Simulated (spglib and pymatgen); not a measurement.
# CeCuGe2 in Cmcm

Space group Cmcm (No. 63); a = 4.341 Å, b = 16.981 Å, c = 4.235 Å, α = 90.00°, β = 90.00°, γ = 90.00°

| atom | site | symmetry | x | y | z |
|---|---|---|---|---|---|
| Ce | 4c | m2m | 0.0000 | 0.6063 | 0.2500 |
| Cu | 4c | m2m | 0.0000 | 0.1783 | 0.7500 |
| Ge | 4c | m2m | 0.0000 | 0.0390 | 0.7500 |
| Ge | 4c | m2m | 0.0000 | 0.2514 | 0.2500 |

### Question
Decompose the zone-centre vibrations into irreducible representations and say which are IR or Raman active.

### Answer
Point group mmm, 8 atoms in the primitive cell, 24 modes. Γ = 4Ag + 4B1g + 4B3g + 4B1u + 4B2u + 4B3u. Acoustic: B1u + B2u + B3u. IR active: 3B1u + 3B2u + 3B3u. Raman active: 4Ag + 4B1g + 4B3g. Silent: none. (Labels as in phonopy's character tables, standard setting.)

Structure: Materials Project mp-1080708, relaxed with DFT. Analysis: spglib and pymatgen, 0.01 Å.
